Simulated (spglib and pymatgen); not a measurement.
**Al4CdO7: one structure**

An unreduced description of a crystal follows.

```cif
data_Al8Cd2O14
_chemical_formula_sum 'Al8 Cd2 O14'
_space_group_name_H-M_alt 'P 1'
_space_group_IT_number 1
_cell_length_a 10.35557
_cell_length_b 7.71692
_cell_length_c 12.34555
_cell_angle_alpha 137.905
_cell_angle_beta 62.178
_cell_angle_gamma 149.304
loop_
_space_group_symop_operation_xyz
  'x, y, z'
loop_
_atom_site_label
_atom_site_type_symbol
_atom_site_fract_x
_atom_site_fract_y
_atom_site_fract_z
_atom_site_occupancy
Al1 Al 0.44568 0.66754 0.21987 1
Al2 Al 0.71412 0.93598 0.46497 1
Al3 Al 0.69505 0.96129 0.02274 1
Al4 Al 0.82288 0.79914 0.09707 1
Al5 Al 0.09132 0.06758 0.34217 1
Al6 Al 0.02787 0.95975 0.85556 1
Al7 Al 0.50913 0.77537 0.70648 1
Al8 Al 0.84195 0.77383 0.53930 1
Cd1 Cd 0.22786 0.74564 0.99038 1
Cd2 Cd 0.30914 0.98948 0.57166 1
O1 O 0.04716 0.20354 0.30968 1
O2 O 0.08999 0.08129 0.03114 1
O3 O 0.83925 0.83055 0.42314 1
O4 O 0.81342 0.04180 0.73097 1
O5 O 0.72358 0.69332 0.83107 1
O6 O 0.69775 0.90457 0.13890 1
O7 O 0.98607 0.58379 0.64697 1
O8 O 0.48984 0.53158 0.25236 1
O9 O 0.35290 0.58128 0.96039 1
O10 O 0.55093 0.15133 0.91507 1
O11 O 0.98741 0.58781 0.14831 1
O12 O 0.54959 0.14731 0.41373 1
O13 O 0.18410 0.15384 0.60165 1
O14 O 0.44701 0.65383 0.53090 1
```

Problem. What is the symmetry of this crystal? Give space group, standard cell and sites.

Solution. Monoclinic, point group 2/m, Pearson symbol mS48; the primitive cell holds 24 atoms. Sites, in one of the equivalent choices of origin:

Space group C2/c (No. 15); a = 12.6379 Å, b = 8.8592 Å, c = 5.4181 Å, α = 90.00°, β = 105.53°, γ = 90.00°

```
atom  site  symmetry       x       y       z
----  ----  --------  ------  ------  ------
Al      8f         1  0.1581  0.0836  0.3152
Al      8f         1  0.1225  0.4386  0.2383
Cd      4e         2  0.0000  0.2094  0.7500
O       4e         2  0.0000  0.5287  0.2500
O       8f         1  0.1147  0.0647  0.5950
O       8f         1  0.1166  0.2507  0.1484
O       8f         1  0.3040  0.0539  0.4286
```

Coordinates from mp-1190488 of the Materials Project (computed, not measured). Worked out with spglib and pymatgen to 0.01 Å.
